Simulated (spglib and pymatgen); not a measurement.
**Gd(CoB)₂ structure problem**

```
CELL_PARAMETERS angstrom
     -1.77143     1.77143     4.78064
      1.77143    -1.77143     4.78064
      1.77143     1.77143    -4.78064
ATOMIC_POSITIONS crystal
  Gd 0.00000 0.00000 0.00000
  Co 0.75000 0.25000 0.50000
  Co 0.25000 0.75000 0.50000
  B  0.34233 0.34233 0.00000
  B  0.65767 0.65767 0.00000
```

**Question.** Give the reciprocal lattice vectors (with 2π) and the volume of the Brillouin zone.

**Answer.** rows in 1/Å:
```
0.0000  1.7735  0.6571
1.7735  0.0000  0.6571
1.7735  1.7735  0.0000
```

Zone volume 4.134 Å⁻³.

**Question.** Reduce the Γ-centred 17×17×17 Monkhorst–Pack mesh by symmetry and time reversal: how many points are left?

**Answer.** 405 of 4913.

The structure is the DFT-relaxed one (GGA, GGA+U or r2SCAN) of Materials Project entry mp-610530. Worked out with spglib and pymatgen to 0.01 Å.
